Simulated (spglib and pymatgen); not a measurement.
Total pair distribution g(r) of the ideal crystal, all pairs weighted alike, broadened by a Gaussian of σ = 0.08 Å:

```
r (Å) | g(r)
      2.0 |  0.00
      2.1 |  0.01
      2.2 | ### 0.27
      2.3 | ################ 1.63
      2.4 | ####################### 2.32
      2.5 | #################### 2.00
      2.6 | ################# 1.75
      2.7 | #### 0.43
      2.8 |  0.02
      2.9 |  0.00
      3.0 |  0.00
      3.1 | # 0.08
      3.2 | ########## 0.97
      3.3 | ############################## 3.04
      3.4 | ####################### 2.36
      3.5 | ##### 0.55
      3.6 | ######### 0.94
      3.7 | ####################### 2.33
      3.8 | ######################## 2.44
      3.9 | ################ 1.63
      4.0 | ############### 1.51
      4.1 | ########## 1.05
      4.2 | ### 0.33
      4.3 | ### 0.35
      4.4 | ########## 0.97
      4.5 | ####### 0.73
      4.6 | ### 0.33
      4.7 | ### 0.33
      4.8 | ##### 0.47
      4.9 | ######## 0.77
      5.0 | ######### 0.94
      5.1 | ########## 0.96
      5.2 | ####### 0.75
      5.3 | ####### 0.70
      5.4 | ######## 0.85
      5.5 | ##### 0.53
      5.6 | ####### 0.70
      5.7 | ############# 1.30
      5.8 | ############## 1.40
      5.9 | ################# 1.68
      6.0 | ############ 1.21
```

Problem. Pick the candidate that matches the pair distribution.
A. KAgCl3, R3c, hexagonal axes (No. 161), a = b = 7.1828 Å, c = 17.1842 Å, α = β = 90.00°, γ = 120.00°
B. CsAgCl3, I4/mmm (No. 139), a = b = 7.2631 Å, c = 10.5663 Å, α = β = γ = 90.00°
C. Re(AgCl3)2, R-3, hexagonal axes (No. 148), a = b = 6.6305 Å, c = 17.0383 Å, α = β = 90.00°, γ = 120.00°
D. CsAgCl2, Cmcm (No. 63), a = 4.4205 Å, b = 19.2887 Å, c = 5.6415 Å, α = β = γ = 90.00°

Solution. C, Re(AgCl3)2, R-3, hexagonal axes (No. 148), a = b = 6.6305 Å, c = 17.0383 Å, α = β = 90.00°, γ = 120.00°

Other candidates: CsAgCl2, DFT-relaxed, Materials Project mp-542772; KAgCl3, DFT-relaxed, Materials Project mp-998750; CsAgCl3, DFT-relaxed, Materials Project mp-28610.

Coordinates from mp-23472 of the Materials Project (computed, not measured). (spglib and pymatgen; tolerance 0.01 Å.)
